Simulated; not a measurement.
Troubleshooting the program: a failed run on MgZn3S4 (P1, 8 atoms in the cell). The aim is a self-consistent single point with DFT, r2SCAN, plane waves, default PAW files made with PBE.

Cell that was meant: a = 6.2840 Å, b = 6.2840 Å, c = 6.2867 Å, α = 99.56°, β = 99.56°, γ = 33.61°.

Part of the input:

Input for the program:
```yaml
kpoints:
  mp_grid:
    grid: [4, 4, 3]
    shift: [1, 1, 1]
hamiltonian:
  xc: r2scan
  pseudopotentials:
```

Log, with long lists cut:

```
Error: invalid value for `kpoints.mp_grid.shift`: each number counts steps of the mesh from Γ, half a step is 0.5 and a whole step moves no point: type 0.5 for a flag of 1, and leave whole steps out of any other number: each must be finite and in (-1, 1); got [1, 1, 1]
```

Question: From the messages shown, name the fault and mend the input.

Answer: The fault is a mesh shift typed as a flag of 1. The shift is counted in steps of the mesh here, so half a step is 0.5; the flag 1 belongs to another code's convention. To fix it, type 0.5 for half a step, or no shift. The program stopped before any SCF iteration.

The sound input it was made from differs as follows (other fixes are possible):
```diff
-    shift: [1, 1, 1]
```

With that input, the run converged in 8 iterations: free energy E − TS (on the zero of these files) -15533.8521 eV; top of the valence band (on the code's own zero) 7.49 eV; gap on the k-point mesh 0.94 eV; pressure -1.20 GPa; largest force (vector length) 0.485 eV/Å (DFT, r2SCAN, plane waves, default PAW files made with PBE).

On the sound input: the starting cell comes from a database of computed structures (which also holds hypothetical and non-ambient phases and stackings), without a prior relaxation at this level. Its atoms were displaced at random from the sites of space group no. 12. The program's pressure includes its estimate of the finite-basis (Pulay) stress.
